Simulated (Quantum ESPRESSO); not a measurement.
Sr$_{2}$NCl: field gradients at the nuclei

```xyz
4
Lattice="1.9465 1.1238 7.0388 -1.9465 1.1238 7.0388 0.0000 -2.2477 7.0388" Properties=species:S:1:pos:R:3 pbc="T T T"
Sr     0.0000     0.0000    16.2511
Sr     0.0000     0.0000     4.8653
N      0.0000     0.0000    10.5582
Cl     0.0000     0.0000     0.0000
```
The geometry is a computed Materials Project entry, not a measured one. It is Sr2NCl in R-3m; whether this form has been observed was not checked. Stability against distortions was not tested.

Principal values are ordered |Vxx| ≤ |Vyy| ≤ |Vzz|, η = (Vxx − Vyy)/Vzz, and C_Q = eQVzz/h is given by its size. Cores are frozen. Against all-electron runs on small test molecules, this scheme's |Vzz| missed by under 1 % on N, −3 to −9 % on Cl. Sr had no test against all-electron runs.

Quadrupole moments taken as inputs (sizes, barn, from the tables of PySCF and pymatgen): ⁸⁷Sr 0.305, ¹⁴N 0.0204, ³⁵Cl 0.0817.

Q: What do the calculations give at each independent site (field gradients by PBE PAW (JTH datasets; density from pw.x of a modified build of Quantum ESPRESSO, gradients reconstructed from it by a script), 25 Ha, k-mesh 7×7×7 through Γ)?

A: 
```json
[
 {"site": "Sr (atoms 1, 2)", "site symmetry": "3m", "Vzz (a.u.)": "0.291", "η_Q": "0.00", "∣C_Q∣ (MHz)": "20.9 (⁸⁷Sr)"},
 {"site": "N (atom 3)", "site symmetry": "-3m", "Vzz (a.u.)": "0.096", "η_Q": "0.00", "∣C_Q∣ (MHz)": "0.46 (¹⁴N)"},
 {"site": "Cl (atom 4)", "site symmetry": "-3m", "Vzz (a.u.)": "0.193", "η_Q": "0.00", "∣C_Q∣ (MHz)": "3.71 (³⁵Cl)"}
]
```
